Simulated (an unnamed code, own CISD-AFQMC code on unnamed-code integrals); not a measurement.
C2H2, SMILES `C#C` (charge 0, multiplicity 1).

Cartesian coordinates (Å):
```xyz
4

C     -0.5490     0.2481     0.2324
C      0.5490     0.1466    -0.2324
H     -1.5241     0.3383     0.6452
H      1.5241     0.0565    -0.6452
```
Charge 0, spin multiplicity 1.

Frozen-core correlation energies in cc-pVTZ at a geometry from B3LYP-D3(BJ)/def2-TZVP, on an HF energy of -76.84990 Ha (<S^2> = 0.00). Wave-function levels are from the unnamed code, the walk from an own CISD-AFQMC code on the unnamed code integrals (time step 0.005/Ha, trial state from CCSD amplitudes, largest double 0.08).

```json
[
 {"level": "MP2", "correlation energy (mHa)": "-308.9"},
 {"level": "CCSD", "correlation energy (mHa)": "-321.2"},
 {"level": "CCSD(T)", "correlation energy (mHa)": "-337.4"}
]
```

**Question.** What correlation energy does phaseless AFQMC give, and where does it lie among these levels?

**Answer.** -338.2 ± 0.4 mHa (one standard error). AFQMC minus each level: MP2 -29.3 mHa, CCSD -17.0 mHa, CCSD(T) -0.7 mHa.
